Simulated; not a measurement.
## armchair graphene nanoribbon (N = 4, H edges): bands by functional and under strain

Wanted: the relaxed geometry and the bands of the armchair graphene nanoribbon (N = 4, H edges).

Calculated with an electronic-structure code; DFT PBE, plane waves, PAW; relaxation of a wire's period, in the first sound run; inputs show where later runs differ.

This is a report of a sequence of runs, with most program output left out.

**1. The structure**

The cell holds 12 atoms: 8 C and 4 H. Cell: a = 12.543 Å, b = 7.000 Å, c = 4.260 Å, α = 90.0°, β = 90.0°, γ = 90.0°. Vacuum lies along a and b. The structure's axis is c.

**2. Relaxation of atoms and period**

Band widths follow the bond lengths, so the wire is relaxed first. The atoms and the third cell vector are free; the box across stays fixed as vacuum. A Fermi-Dirac smearing is set since the result may be a metal. The pressure printed is a third of the stress's trace over the whole box, vacuum included; only the stress along the axis is relaxed.

Contents of input.yaml:

```yaml
crystal:
  lattice:
    - [12.543, 0.0, 0.0]
    - [0.0, 7.0, 0.0]
    - [0.0, 0.0, 4.26]
  atoms:
    - { symbol: C, position: [0.352917738, 0.5, 0.0] }
    - { symbol: C, position: [0.549004172, 0.5, 0.0] }
    - { symbol: C, position: [0.352917738, 0.5, 0.333333333] }
    - { symbol: C, position: [0.549004172, 0.5, 0.333333333] }
    - { symbol: H, position: [0.720925025, 0.5, 0.374413146] }
    - { symbol: H, position: [0.279040102, 0.5, 0.458920188] }
    - { symbol: C, position: [0.450960955, 0.5, 0.5] }
    - { symbol: C, position: [0.647047389, 0.5, 0.5] }
    - { symbol: C, position: [0.450960955, 0.5, 0.833333333] }
    - { symbol: C, position: [0.647047389, 0.5, 0.833333333] }
    - { symbol: H, position: [0.279040102, 0.5, 0.874413146] }
    - { symbol: H, position: [0.720925025, 0.5, 0.958920188] }
kpoints:
  mp_grid: { grid: [1, 1, 19] }
scf:
  occupations: { method: fermi_dirac, width: 0.05 }
hamiltonian:
  xc: pbe
relax:
  cell: { fix: [a, b, alpha, beta, gamma] }
  max_steps: 60
```

On the command line:

```console
dft run input.yaml --threads 8 --pin off --max-ram 16384MiB --backend cpu --events-out ev --progress --plain --runs-dir out
```

Elapsed: 5.5 s, on 8 threads of Arm Neoverse V1, shared host; peak memory 0.92 GiB; 38 s of CPU time.

The steps of the relaxation:

| step | energy less that of the first step (eV) | largest force component (eV/Å) | pressure (GPa) | volume (Å³) |
| --- | --- | --- | --- | --- |
| 1 | 0.0000 | 2.6294 | 0.26 | 374.03 |
| 2 | -0.2170 | 0.8073 | 0.05 | 379.06 |
| 3 | -0.2324 | 0.0689 | 0.07 | 379.46 |
| 4 | -0.2326 | 0.0148 | 0.02 | 379.64 |
| 5 | -0.2326 | 0.0078 | 0.02 | 379.64 |
| 6* | -0.2373 | 0.0072 | 0.04 | 379.64 |

Relaxation steps marked * repeat the geometry before them on a plane-wave basis chosen anew for their cell, so energy and pressure can jump there.

The run keeps the 8 symmetry operations that it works with, so distortions that break them were not tested.

| cell as run | before | after | change |
| --- | --- | --- | --- |
| c (Å) | 4.260 | 4.324 | +1.5 % |

The atoms that moved most (Å, along periodic axes as changes of fractional coordinates times the final cell, across vacuum about the mean position):

| atom | dx | dy | dz | length |
| --- | --- | --- | --- | --- |
| H12 | 0.010 | 0.000 | -0.066 | 0.067 |
| H6 | -0.010 | 0.000 | -0.066 | 0.067 |
| H5 | 0.010 | 0.000 | 0.066 | 0.067 |
| H11 | -0.010 | 0.000 | 0.066 | 0.067 |
| C1 | 0.023 | 0.000 | 0.036 | 0.043 |
| C8 | -0.023 | 0.000 | 0.036 | 0.043 |
| C3 | 0.023 | 0.000 | -0.036 | 0.043 |
| C10 | -0.023 | 0.000 | -0.036 | 0.043 |

Final coordinates:

```cif
data_structure
_symmetry_space_group_name_H-M 'P 1'
_symmetry_Int_Tables_number 1
_cell_length_a 12.5430
_cell_length_b 7.0000
_cell_length_c 4.3239
_cell_angle_alpha 90.000
_cell_angle_beta 90.000
_cell_angle_gamma 90.000
_cell_volume 379.64
loop_
_atom_site_label
_atom_site_type_symbol
_atom_site_fract_x
_atom_site_fract_y
_atom_site_fract_z
_atom_site_occupancy
C1 C 0.35476 0.50000 0.00826 1
C2 C 0.54898 0.50000 0.99933 1
C3 C 0.35476 0.50000 0.32508 1
C4 C 0.54898 0.50000 0.33401 1
H5 H 0.72173 0.50000 0.38970 1
H6 H 0.27824 0.50000 0.44363 1
C7 C 0.45099 0.50000 0.49933 1
C8 C 0.64521 0.50000 0.50826 1
C9 C 0.45099 0.50000 0.83401 1
C10 C 0.64521 0.50000 0.82508 1
H11 H 0.27824 0.50000 0.88970 1
H12 H 0.72173 0.50000 0.94363 1
```

This step gave:

```yaml
cell_length_along_the_wire: 4.324 Å
```

The cell's length comes to 4.324 Å with spin left out.

**3. The perfect wire**

This step: DFT PBE, plane waves, PAW; channels and complex bands of a perfect wire.

At the relaxed period the Bloch states of the perfect wire are found at each energy: those that move forward count the open channels, and those that decay describe how a disturbance dies away inside the wire itself. An energy step of 0.035 eV is under the 0.039 eV that the program asks for its thermal average at 300 K.

Contents of input.yaml:

```yaml
crystal:
  lattice:
    - [12.543, 0.0, 0.0]
    - [0.0, 7.0, 0.0]
    - [0.0, 0.0, 4.3239214408]
  atoms:
    - { symbol: C, position: [0.354757898, 0.5, 0.008257472] }
    - { symbol: C, position: [0.548978842, 0.5, 0.999325095] }
    - { symbol: C, position: [0.354757898, 0.5, 0.325075861] }
    - { symbol: C, position: [0.548978842, 0.5, 0.334008238] }
    - { symbol: H, position: [0.721727157, 0.5, 0.389700584] }
    - { symbol: H, position: [0.27823797, 0.5, 0.44363275] }
    - { symbol: C, position: [0.450986285, 0.5, 0.499325095] }
    - { symbol: C, position: [0.645207229, 0.5, 0.508257472] }
    - { symbol: C, position: [0.450986285, 0.5, 0.834008238] }
    - { symbol: C, position: [0.645207229, 0.5, 0.825075861] }
    - { symbol: H, position: [0.27823797, 0.5, 0.889700584] }
    - { symbol: H, position: [0.721727157, 0.5, 0.94363275] }
kpoints:
  mp_grid: { grid: [1, 1, 19] }
  band_path: { path: ["Γ", Z], npoints: 50 }
scf:
  occupations: { method: fermi_dirac, width: 0.05 }
hamiltonian:
  xc: pbe
output:
  transmission:
    e_range: [-2, 2]
    de: 0.035
    kmesh: [1, 1]
    reduced_basis: true
    leads: [[0, 0]]
  dos: { e_range: [-5, 4] }
  write_potential: true
  write_density: true
  volumetric_format: npy
  elf: true
```

It took 100 s on 8 threads; peak memory 1.6 GiB; 9.7 min of CPU time.

Numbers from this step:

| Item | Value |
| --- | --- |
| channels at the energy nearest the Fermi level, one spin | 0 |
| conductance of the lead as this run defines it | 4.74e-21 G₀ |
| slowest decay in the lead at the energy nearest the Fermi level | 0.1663 Å⁻¹ |
| band gap | 2.460 eV |

Table of open channels of the lead, one spin by energy, zero at the Fermi level:

| energy (eV) | open channels of the lead, one spin |
| --- | --- |
| -2.000 | 2 |
| -1.790 | 2 |
| -1.615 | 2 |
| -1.405 | 2 |
| -1.195 | 0 |
| -0.985 | 0 |
| -0.810 | 0 |
| -0.600 | 0 |
| -0.390 | 0 |
| -0.215 | 0 |
| -0.005 | 0 |
| 0.205 | 0 |
| 0.415 | 0 |
| 0.590 | 0 |
| 0.800 | 0 |
| 1.010 | 0 |
| 1.185 | 0 |
| 1.395 | 2 |
| 1.605 | 2 |
| 1.815 | 2 |

The slowest values at each energy, most degenerate partners merged, listed up to 1.5 1/Å. Im kz of the slowest decaying states against energy, zero at the Fermi level:

| energy (eV) | decay 1 (Å⁻¹) | decay 2 (Å⁻¹) | decay 3 (Å⁻¹) | decay 4 (Å⁻¹) |
| --- | --- | --- | --- | --- |
| -2.000 | 0.416 | 0.455 | 0.539 | 0.964 |
| -1.790 | 0.436 | 0.466 | 0.546 | 0.929 |
| -1.615 | 0.450 | 0.474 | 0.550 | 0.900 |
| -1.405 | 0.465 | 0.483 | 0.555 | 0.862 |
| -1.195 | 0.0922 | 0.0960 | 0.477 | 0.491 |
| -0.985 | 0.124 | 0.225 | 0.488 | 0.498 |
| -0.810 | 0.142 | 0.291 | 0.496 | 0.503 |
| -0.600 | 0.155 | 0.355 | 0.504 | 0.508 |
| -0.390 | 0.163 | 0.418 | 0.511 | 0.512 |
| -0.215 | 0.167 | 0.515 | 0.515 | 0.515 |
| -0.005 | 0.166 | 0.505 | 0.518 | 0.520 |
| 0.205 | 0.162 | 0.490 | 0.520 | 0.523 |
| 0.415 | 0.153 | 0.471 | 0.521 | 0.525 |
| 0.590 | 0.141 | 0.450 | 0.522 | 0.525 |
| 0.800 | 0.121 | 0.419 | 0.522 | 0.525 |
| 1.010 | 0.0893 | 0.377 | 0.521 | 0.523 |
| 1.185 | 0.0375 | 0.325 | 0.520 | 0.520 |
| 1.395 | 0.415 | 0.516 | 0.518 | 0.563 |
| 1.605 | 0.449 | 0.509 | 0.517 | 0.560 |
| 1.815 | 0.469 | 0.499 | 0.515 | 0.524 |

The electronic bands at the labelled points (eV, zero at the Fermi level):

| point | band 15 | band 16 | band 17 | band 18 | band 19 | band 20 | band 21 | band 22 |
| --- | --- | --- | --- | --- | --- | --- | --- | --- |
| Γ | -4.13 | -3.47 | -1.40 | -1.24 | 1.22 | 1.33 | 2.74 | 3.35 |
| halfway | -4.17 | -4.01 | -3.00 | -1.83 | 1.63 | 3.08 | 3.22 | 3.83 |
| Z | -4.96 | -4.96 | -3.01 | -3.01 | 2.66 | 2.66 | 4.64 | 4.64 |

Valence density in the ca plane at fractional y = 0.500, with atoms of C and H within 0.2 Å of it. It is the smooth field of the valence electrons, not physical close to the nuclei.

Ten even steps from '0' (0.0 e/Å³) to '9' (2.0 e/Å³), each cell a mean:
```
00000000000000
00000000000000
00000000000000
00000000000000
00000000000000
10000110000011
31002773111368
31002698656797
31012699999997
64345896434689
99899973111269
76557995322489
42113798877898
42113798877898
87667985222479
99999972100259
64335883100279
21001452100254
00000000000000
00000000000000
00000000000000
00000000000000
00000000000000
00000000000000
```
Columns run along c (4.3 Å), rows up along a (12.5 Å). Atoms in or near the plane, at fractional coordinates: C at (0.01, 0.35), C at (0.00, 0.55), C at (0.33, 0.35), C at (0.33, 0.55), H at (0.39, 0.72), H at (0.44, 0.28), C at (0.50, 0.45), C at (0.51, 0.65), C at (0.83, 0.45), C at (0.83, 0.65), H at (0.89, 0.28), H at (0.94, 0.72).

ELF in the ca plane at fractional y = 0.500, with atoms of C and H within 0.2 Å of it. It is the smooth field of the valence electrons, not physical close to the nuclei.

Ten even steps from '0' (0.00 × 1e-1) to '9' (9.97 × 1e-1), each cell a mean:
```
00000000000000
00000000000000
00000000000000
10000220000012
51004773000268
95038998201699
96049998423799
84027885576579
52014641587136
65556886555688
15972255201463
55665786433688
52124753587347
63125753587347
55764786433687
15862365201464
75557999503899
84127999604999
61005998302799
20001463000255
00000000000000
00000000000000
00000000000000
00000000000000
```
Columns run along c (4.3 Å), rows up along a (12.5 Å). Atoms in or near the plane, at fractional coordinates: C at (0.01, 0.35), C at (0.00, 0.55), C at (0.33, 0.35), C at (0.33, 0.55), H at (0.39, 0.72), H at (0.44, 0.28), C at (0.50, 0.45), C at (0.51, 0.65), C at (0.83, 0.45), C at (0.83, 0.65), H at (0.89, 0.28), H at (0.94, 0.72).

Electrostatic potential energy in the ca plane at fractional y = 0.500, with atoms of C and H within 0.2 Å of it. With pseudopotentials it is smooth inside the atoms' cores, unlike the true potential.

Values in eV, 24 rows by 14 columns, each cell a mean:
```
  2   2   2   2   2   2   2   2   2   2   2   2   2   2
  2   2   2   2   2   2   2   2   2   2   2   2   2   2
  2   2   2   2   2   2   2   2   2   2   2   2   2   2
  2   2   2   2   2   2   2   2   2   2   2   2   2   2
  1   1   1   1   1   1   1   1   1   2   2   1   1   1
 -5  -1   0   0  -3  -9  -6  -1   1   1   1   0  -4  -9
-21  -3   0  -2 -13 -41 -33  -7  -3  -2  -2  -6 -23 -44
 -7  -1   0  -1  -4 -19 -37 -46 -32 -14 -25 -44 -42 -26
 -7  -2  -1  -2  -5 -25 -58 -69 -55 -26 -45 -68 -64 -36
-28 -18  -8 -13 -26 -30 -28 -27 -18  -9 -14 -26 -28 -29
-70 -52 -22 -41 -68 -66 -42  -9  -3  -2  -3  -7 -29 -62
-43 -28 -12 -21 -40 -41 -28 -16  -9  -5  -7 -14 -23 -37
-10  -5  -3  -4  -8 -25 -52 -61 -43 -18 -34 -58 -57 -35
-11  -5  -3  -4  -8 -25 -52 -60 -42 -18 -33 -58 -57 -34
-47 -34 -15 -27 -46 -43 -27 -14  -8  -4  -6 -12 -22 -38
-70 -55 -26 -45 -69 -64 -36  -7  -1   0  -1  -4 -24 -58
-24 -16  -7 -12 -22 -28 -30 -12  -2   0  -1  -8 -26 -30
 -4  -1   0   0  -2 -17 -36 -17  -3   0  -1 -11 -33 -25
  0   1   1   1   1  -1  -2  -1   0   1   0  -1  -2  -1
  1   2   2   2   1   1   1   1   1   1   1   1   1   1
  2   2   2   2   2   2   2   2   2   2   2   2   2   2
  2   2   2   2   2   2   2   2   2   2   2   2   2   2
  2   2   2   2   2   2   2   2   2   2   2   2   2   2
  2   2   2   2   2   2   2   2   2   2   2   2   2   2
```
Columns run along c (4.3 Å; values clipped at the 3rd and 97th percentile), rows up along a (12.5 Å). Atoms in or near the plane, at fractional coordinates: C at (0.01, 0.35), C at (0.00, 0.55), C at (0.33, 0.35), C at (0.33, 0.55), H at (0.39, 0.72), H at (0.44, 0.28), C at (0.50, 0.45), C at (0.51, 0.65), C at (0.83, 0.45), C at (0.83, 0.65), H at (0.89, 0.28), H at (0.94, 0.72).

By hand: a barrier of this wire, of length L, would pass T ∝ exp(−2κL) at this energy; with κ = 0.166 Å⁻¹ one decade takes ln 10 / (2κ) = 6.92 Å.

At the computed energy nearest the Fermi level there are 0 channels a spin, and the thermal average gives 4.7e-21 G₀; the gap is 2.46 eV.

**4. Another level of theory, level LDA, cutoff 420 eV**

This step: DFT LDA, plane waves, PAW; bands of a perfect wire at the PBE geometry.

The atoms stay at the PBE geometry and the functional changes. At fixed atoms LDA and the gradient-corrected functionals usually give like bands; this run checks that. Against the first PBE run of this kind, the mesh along the wire has 14 points against 19.

input.yaml: that of step 3 with these lines changed.

```diff
@@ -19,3 +19,3 @@
 kpoints:
-  mp_grid: { grid: [1, 1, 19] }
+  mp_grid: { grid: [1, 1, 14] }
   band_path: { path: ["Γ", Z], npoints: 50 }
@@ -24,14 +24,2 @@
 hamiltonian:
-  xc: pbe
-output:
-  transmission:
-    e_range: [-2, 2]
-    de: 0.035
-    kmesh: [1, 1]
-    reduced_basis: true
-    leads: [[0, 0]]
-  dos: { e_range: [-5, 4] }
-  write_potential: true
-  write_density: true
-  volumetric_format: npy
-  elf: true
+  xc: lda
```

It took 3.1 s on 8 threads; peak memory 0.83 GiB; 23 s of CPU time.

This step gave:

| Quantity | Value |
| --- | --- |
| band gap | 2.443 eV |

The electronic bands at the labelled points (eV, zero at the Fermi level):

| point | band 15 | band 16 | band 17 | band 18 | band 19 | band 20 | band 21 | band 22 |
| --- | --- | --- | --- | --- | --- | --- | --- | --- |
| Γ | -4.07 | -3.34 | -1.38 | -1.23 | 1.21 | 1.34 | 2.98 | 3.54 |
| halfway | -4.06 | -4.00 | -3.00 | -1.81 | 1.61 | 3.07 | 3.46 | 4.01 |
| Z | -4.96 | -4.96 | -3.00 | -3.00 | 2.63 | 2.63 | 4.86 | 4.86 |

The gap is 2.44 eV, against 2.46 eV under PBE at the relaxed period.

**5. Another level of theory, level PBEsol, cutoff 420 eV**

This step: DFT PBEsol, plane waves, PAW; bands of a perfect wire at the PBE geometry.

input.yaml: that of step 4 with these lines changed.

```diff
@@ -24,2 +24,2 @@
 hamiltonian:
-  xc: lda
+  xc: pbesol
```

Elapsed: 3.1 s, on 8 threads; peak memory 0.84 GiB.

Electronic bands along the path, in eV, zero at the Fermi level:

| point | band 15 | band 16 | band 17 | band 18 | band 19 | band 20 | band 21 | band 22 |
| --- | --- | --- | --- | --- | --- | --- | --- | --- |
| Γ | -4.08 | -3.38 | -1.40 | -1.24 | 1.22 | 1.34 | 2.85 | 3.48 |
| halfway | -4.10 | -4.01 | -3.01 | -1.82 | 1.63 | 3.09 | 3.33 | 3.95 |
| Z | -4.97 | -4.97 | -3.01 | -3.01 | 2.66 | 2.66 | 4.75 | 4.75 |

The gap is 2.45 eV, against 2.46 eV under PBE at the relaxed period.

**6. Another level of theory, level r2SCAN, cutoff 500 eV**

This step: DFT r2SCAN, plane waves, PAW; bands of a perfect wire at the PBE geometry.

The atoms stay at the PBE geometry and the functional changes. r2SCAN also reads the kinetic-energy density; it often gives larger moments and wider gaps than PBE, at a higher cost. Against the first PBE run of this kind, the cutoff is 500 eV against 420 and the mesh along the wire has 14 points against 19.

input.yaml: that of step 5 with these lines changed.

```diff
@@ -24,2 +24,2 @@
 hamiltonian:
-  xc: pbesol
+  xc: r2scan
```

Elapsed: 6.5 s, on 8 threads; peak memory 1.5 GiB; 49 s of CPU time.

The gap is 2.63 eV, against 2.46 eV under PBE at the relaxed period.

**7. The series together**

Times are for 8 threads of Arm Neoverse V1, shared host. The runs compared:

| no. | level | band gap (eV) | time | memory (GiB) |
| --- | --- | --- | --- | --- |
| 1 | LDA | 2.443 | 3.1 s | 0.83 |
| 2 | PBEsol | 2.454 | 3.1 s | 0.84 |
| 3 | r2SCAN | 2.633 | 6.5 s | 1.5 |

**8. Strain along the wire, period over the relaxed period 1.1, k-mesh 1×1×13**

This step: DFT PBE, plane waves, PAW; relaxation at a fixed period.

The period is set to 1.1 times the relaxed one and the atoms relax within it: strain changes bond lengths and angles, which shifts the bands against each other. Against the first PBE run of this kind, the mesh along the wire has 13 points against 19.

The cell differs from the one that the last finished run ended in (c 4.324 → 4.756 Å).

input.yaml: that of step 6 with these lines changed.

```diff
@@ -4,3 +4,3 @@
     - [0.0, 7.0, 0.0]
-    - [0.0, 0.0, 4.3239214408]
+    - [0.0, 0.0, 4.7563135848]
   atoms:
@@ -19,3 +19,3 @@
 kpoints:
-  mp_grid: { grid: [1, 1, 14] }
+  mp_grid: { grid: [1, 1, 13] }
   band_path: { path: ["Γ", Z], npoints: 50 }
@@ -24,2 +24,7 @@
 hamiltonian:
-  xc: r2scan
+  xc: pbe
+relax:
+  max_steps: 40
+  f_tol: 0.02
+output:
+  stress: true
```

Wall time 5.7 s (8 threads); peak memory 0.95 GiB; 41 s of CPU time.

The steps of the relaxation:

| step | energy less that of the first step (eV) | largest force component (eV/Å) |
| --- | --- | --- |
| 1 | 0.0000 | 1.7526 |
| 2 | -0.4413 | 0.7362 |
| 3 | -0.4858 | 0.0891 |
| 4 | -0.4865 | 0.0224 |
| 5 | -0.4865 | 0.0161 |

Forces are held to the 8 operations that the run works with; a distortion that breaks them can't arise in this run.

The atoms that moved most (Å):

| atom | dx | dy | dz | length |
| --- | --- | --- | --- | --- |
| H12 | -0.015 | 0.000 | -0.152 | 0.153 |
| H6 | 0.015 | 0.000 | -0.152 | 0.153 |
| H11 | 0.015 | 0.000 | 0.152 | 0.153 |
| H5 | -0.015 | 0.000 | 0.152 | 0.153 |
| C1 | 0.047 | 0.000 | 0.046 | 0.066 |
| C8 | -0.047 | 0.000 | 0.046 | 0.066 |
| C3 | 0.047 | 0.000 | -0.046 | 0.066 |
| C10 | -0.047 | 0.000 | -0.046 | 0.066 |

Final coordinates:

```xyz
12
Lattice="12.5430 0.0000 0.0000 0.0000 7.0000 0.0000 0.0000 0.0000 4.7563" Properties=species:S:1:pos:R:3
C     4.4968    3.5000    0.0850
C     6.8860    3.5000    4.7468
C     4.4968    3.5000    1.5005
C     6.8860    3.5000    1.5950
H     9.0379    3.5000    2.0058
H     3.5047    3.5000    1.9578
C     5.6565    3.5000    2.3686
C     8.0458    3.5000    2.4631
C     5.6565    3.5000    3.9732
C     8.0458    3.5000    3.8786
H     3.5047    3.5000    4.3839
H     9.0379    3.5000    4.3360
```

This step gave:

| Quantity | Value |
| --- | --- |
| band gap | 1.725 eV |

[end of part 1 of 2]

[Logs are printed without paths, hosts, clocks, repeated set-up lines and the standing remarks that a program may print on its own settings, such as how far it seeks lower states.]

[Hosts, paths, dates, database ids (printed as entryN), source tags and the programs' standing remarks are cut or masked in the printed files.]
